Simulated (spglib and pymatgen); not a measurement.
Total pair distribution g(r) of the ideal crystal, all pairs weighted alike, broadened by a Gaussian of σ = 0.08 Å:

```
r (Å)  g(r)
-----  ----
1.6    0.00
1.7    0.07
1.8    0.87
1.9    2.21
2.0    1.18
2.1    0.13
2.2    0.00
2.3    0.00
2.4    0.00
2.5    0.14
2.6    1.01
2.7    2.00
2.8    1.35
2.9    1.62
3.0    3.21
3.1    4.05
3.2    2.60
3.3    0.52
3.4    0.03
3.5    0.01
3.6    0.12
3.7    0.68
3.8    0.92
3.9    0.34
4.0    0.05
4.1    0.30
4.2    1.21
4.3    1.12
4.4    0.56
4.5    0.34
4.6    0.47
4.7    1.20
4.8    1.01
4.9    0.46
5.0    1.57
5.1    3.55
5.2    2.95
5.3    1.58
5.4    0.78
5.5    0.34
5.6    0.21
5.7    0.37
5.8    0.76
5.9    1.01
6.0    0.82
```

Which structure gives this pair distribution?
(A) LiTaF6, R-3, hexagonal axes (No. 148), a = b = 5.1693 Å, c = 13.5780 Å, α = β = 90.00°, γ = 120.00°
(B) Ta3O7F, Cmmm (No. 65), a = 6.4476 Å, b = 10.7291 Å, c = 3.8479 Å, α = β = γ = 90.00°
(C) Hg3(SeF)2, I2₁3 (No. 199), a = b = c = 8.4816 Å, α = β = γ = 90.00°
(D) TaHg3F6, P-31m (No. 162), a = b = 5.1306 Å, c = 7.4950 Å, α = β = 90.00°, γ = 120.00°

D, TaHg3F6, P-31m (No. 162), a = b = 5.1306 Å, c = 7.4950 Å, α = β = 90.00°, γ = 120.00°

Other candidates: Hg3(SeF)2, DFT-relaxed, Materials Project mp-1212164; LiTaF6, DFT-relaxed, Materials Project mp-1080679; Ta3O7F, DFT-relaxed, Materials Project mp-753747.

Coordinates from mp-1207124 of the Materials Project (computed, not measured). Analysis: spglib and pymatgen, 0.01 Å.
